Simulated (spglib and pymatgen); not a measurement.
**Nd(CoAs)₂: one structure**

Input:

```
Nd(CoAs)2
1.0
   -2.02378     2.02378     5.04016
    2.02378    -2.02378     5.04016
    2.02378     2.02378    -5.04016
Nd Co As
1 2 2
Direct
  0.00000   0.00000   0.00000
  0.75000   0.25000   0.50000
  0.25000   0.75000   0.50000
  0.36323   0.36323   0.00000
  0.63677   0.63677   0.00000
```

**Question.** What is the symmetry of this crystal? Give space group, standard cell and sites.

**Answer.** Tetragonal, point group 4/mmm, Pearson symbol tI10; the primitive cell holds 5 atoms. Sites, in one of the equivalent choices of origin:

Space group I4/mmm (No. 139); a = b = 4.0476 Å, c = 10.0803 Å, α = β = γ = 90.00°

```json
[
 {"atom": "Nd", "site": "2a", "symmetry": "4/mmm", "x": "0.0000", "y": "0.0000", "z": "0.0000"},
 {"atom": "Co", "site": "4d", "symmetry": "-4m2", "x": "0.0000", "y": "0.5000", "z": "0.2500"},
 {"atom": "As", "site": "4e", "symmetry": "4mm", "x": "0.0000", "y": "0.0000", "z": "0.3632"}
]
```

Structure: Materials Project mp-571382, relaxed with DFT. By spglib and pymatgen, symprec 0.01 Å.
